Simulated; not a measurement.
**Sensitivity of a calculation on RbIO₃ (R3m, 5 atoms in the cell) to its settings**

```
CELL_PARAMETERS angstrom
      3.17402     1.83252     2.61083
     -3.17402     1.83252     2.61083
      0.00000    -3.66505     2.61083
ATOMIC_POSITIONS crystal
  Rb 0.51564 0.51564 0.51564
  I  0.00105 0.00105 0.00105
  O  0.03653 0.60194 0.03653
  O  0.03653 0.03653 0.60194
  O  0.60194 0.03653 0.03653
```

Base run A: HSE06, default PAW files made with PBE run with an electronic-structure code, self-consistent single point.

Its settings: basis.ecutwfc = 420 eV; kpoints.mp_grid.grid = 4 4 4; hamiltonian.xc = hse06; hamiltonian.pseudopotentials = {kind: paw} (the program's default PAW files); scf.occupations.method = fermi_dirac; scf.occupations.width = 0.02 eV.

The starting cell comes from a database of computed structures (which also holds hypothetical and non-ambient phases and stackings), without a prior relaxation at this level. Its lattice was rescaled by a random factor within 2.5 % of one. Spin-orbit coupling is off. The program's pressure includes its estimate of the finite-basis (Pulay) stress.

ΔF is the free energy per atom less that of run A. A dash stands where there is no value to compare (another energy zero or no entropy term, no result, no spin, no clean gap, or a mesh too coarse for one). Absolute energies have different zeros for different potentials, functionals, Hubbard and dispersion terms and are not compared across them.

Runs:
- B: hamiltonian.xc: hse06 → pbesol [PBEsol]
- C: hamiltonian.xc: hse06 → pbe0 [PBE0]
- D: scf.convergence.dr2_threshold: default (1e-07 eV) → 1e-12 eV
- E: scf.mixing.algorithm: default (the program chose MSR1) → anderson; scf.mixing.ndim: default → 20
- F: scf.mixing.preconditioner: default (the program chose none) → none
- G: scf.mixing.algorithm: default (the program chose MSR1) → broyden; scf.mixing.beta: default → 1

| run | ΔF (meV/atom) | pressure (GPa) | largest force (eV/Å) | gap on the mesh (eV) |
|---|---|---|---|---|
| A | 0.00 | 0.91 | 0.192 | 3.931 |
| B | – | 2.15 | 1.017 | 2.790 |
| C | – | 0.82 | 0.197 | 4.651 |
| D | 0.00 | 0.91 | 0.192 | 3.931 |
| E | 0.00 | 0.91 | 0.192 | 3.931 |
| F | 0.00 | 0.91 | 0.192 | 3.931 |
| G | 0.00 | 0.91 | 0.192 | 3.931 |

Run B against A: The pressure goes from 0.91 to 2.15 GPa, the largest force goes from 0.192 to 1.017 eV/Å and the gap on the mesh goes from 3.931 to 2.790 eV.

Run C against A: The pressure moves little (0.91 to 0.82 GPa), the largest force hardly changes (0.192 to 0.197 eV/Å) and the gap on the mesh goes from 3.931 to 4.651 eV.

Keys are those of the program.
